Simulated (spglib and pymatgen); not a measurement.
Simulated powder pattern, Cu Kα1, λ = 1.54056 Å (kinematic, ideal powder, no thermal factors, no anomalous dispersion; the 14 strongest lines at most, above 1 %, up to 2θ = 90°):

| 2θ (°) | I/Imax (%) |
|---|---|
| 30.08 | 2.8 |
| 32.12 | 100 |
| 41.77 | 85 |
| 50.08 | 50 |
| 54.73 | 21 |
| 59.53 | 3.1 |
| 60.75 | 16 |
| 62.54 | 7.7 |
| 67.19 | 19 |
| 77.33 | 7.5 |
| 82.50 | 13 |
| 84.09 | 19 |
| 87.78 | 4.9 |
| 88.31 | 18 |

**Question.** Pick the candidate that matches the pattern.
(A) TiCrAs2, P-3m1 (No. 164), a = b = 3.6401 Å, c = 5.9360 Å, α = β = 90.00°, γ = 120.00°
(B) CrNiAs, P-62m (No. 189), a = b = 6.2053 Å, c = 3.6436 Å, α = β = 90.00°, γ = 120.00°
(C) Ti(CrS2)2, C2/m (No. 12), a = 13.0230 Å, b = 3.4700 Å, c = 6.1493 Å, α = γ = 90.00°, β = 117.71°
(D) TiCrAs, P-62m (No. 189), a = b = 6.6250 Å, c = 3.3318 Å, α = β = 90.00°, γ = 120.00°

**Answer.** A, TiCrAs2, P-3m1 (No. 164), a = b = 3.6401 Å, c = 5.9360 Å, α = β = 90.00°, γ = 120.00°

Other candidates: CrNiAs, DFT-relaxed, Materials Project mp-4989; Ti(CrS2)2, DFT-relaxed, Materials Project mp-1078058; TiCrAs, DFT-relaxed, Materials Project mp-1079641.

Coordinates from mp-1216963 of the Materials Project (computed, not measured). Analysis: spglib and pymatgen, 0.01 Å.
